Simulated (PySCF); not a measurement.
Gas-phase reaction: 2 GaCl + O → Ga₂O + 2 Cl

Computed with PySCF and rigid-rotor harmonic-oscillator thermochemistry at 1 bar. † marks an energy on the PBE0/def2-TZVP geometry and frequencies. MP2 and CCSD(T) freeze the core. Open shells (unrestricted): O (multiplicity 3), Cl (multiplicity 2); the rest are closed-shell singlets. Spin-orbit splitting is ignored; it lowers the true energy and changes the entropy of O, Cl. Ga: all electrons, no relativistic terms. MP2 isn't extrapolated to the basis-set limit. CCSD(T) isn't extrapolated to the basis-set limit.

| level | ΔH°(298 K), kJ |
|---|---|
| BLYP/def2-TZVP† | 22 |
| CCSD(T)/def2-SVP† | ? |
| HF/def2-TZVP† | ? |
| M06-2X/def2-TZVP† | ? |
| MP2/def2-SVP† | 1 |
| MP2/def2-TZVPP† | 18 |
| LDA/def2-TZVP† | 8 |
| ωB97M-V/def2-TZVP† | ? |
| ωB97X-V/def2-TZVP† | 46 |

**Question.** Complete the blanks.

**Answer.** 
- CCSD(T)/def2-SVP†, ΔH°(298 K), kJ: 24
- HF/def2-TZVP†, ΔH°(298 K), kJ: 137
- M06-2X/def2-TZVP†, ΔH°(298 K), kJ: 46
- ωB97M-V/def2-TZVP†, ΔH°(298 K), kJ: 54
